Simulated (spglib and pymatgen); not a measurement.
```cif
data_Cr6Cs12F36Na6
_chemical_formula_sum 'Cs12 Na6 Cr6 F36'
_space_group_name_H-M_alt 'R-3m :H'
_space_group_IT_number 166
_space_group_name_Hall '-R 3 2"'
_cell_length_a 6.35921
_cell_length_b 6.35921
_cell_length_c 30.97635
_cell_angle_alpha 90.000
_cell_angle_beta 90.000
_cell_angle_gamma 120.000
loop_
_atom_site_label
_atom_site_type_symbol
_atom_site_symmetry_multiplicity
_atom_site_Wyckoff_symbol
_atom_site_fract_x
_atom_site_fract_y
_atom_site_fract_z
_atom_site_occupancy
Cs1 Cs 6 c 0.00000 0.00000 0.28201 1
Cs2 Cs 6 c 0.00000 0.00000 0.12806 1
Na1 Na 6 c 0.00000 0.00000 0.40322 1
Cr1 Cr 3 a 0.00000 0.00000 0.00000 1
Cr2 Cr 3 b 0.00000 0.00000 0.50000 1
F1 F 18 h 0.14696 0.29393 0.03612 1
F2 F 18 h 0.04939 0.52470 0.12859 1
```

### Question
How many optical modes are there at Γ, of which symmetry, and which show in IR and Raman spectra?

### Answer
Point group -3m, 20 atoms in the primitive cell, 60 modes. Γ = 7A1g + 2A2g + 9Eg + 2A1u + 9A2u + 11Eu. Acoustic: A2u + Eu. IR active: 8A2u + 10Eu. Raman active: 7A1g + 9Eg. Silent: 2A2g + 2A1u. (Labels as in phonopy's character tables, standard setting.)

### Question
Which tensor components does the point group allow?

### Answer
* **Point group**: -3m
* **Centre of inversion**: yes
* **Chiral (Sohncke) group**: no
* **Spontaneous polarisation**: forbidden
* **Dielectric tensor**: 2 independent; non-zero ε11, ε22, ε33
* **Piezoelectric tensor**: all zero
* **Elastic tensor**: 6 independent; non-zero C11, C12, C13, C14, C22, C23, C24, C33, C44, C55, C56, C66

(Cartesian frame: a along x, b in the xy plane; Voigt indices.)

The structure is the DFT-relaxed one (GGA, GGA+U or r2SCAN) of Materials Project entry mp-557047. Analysis: spglib and pymatgen, 0.01 Å.
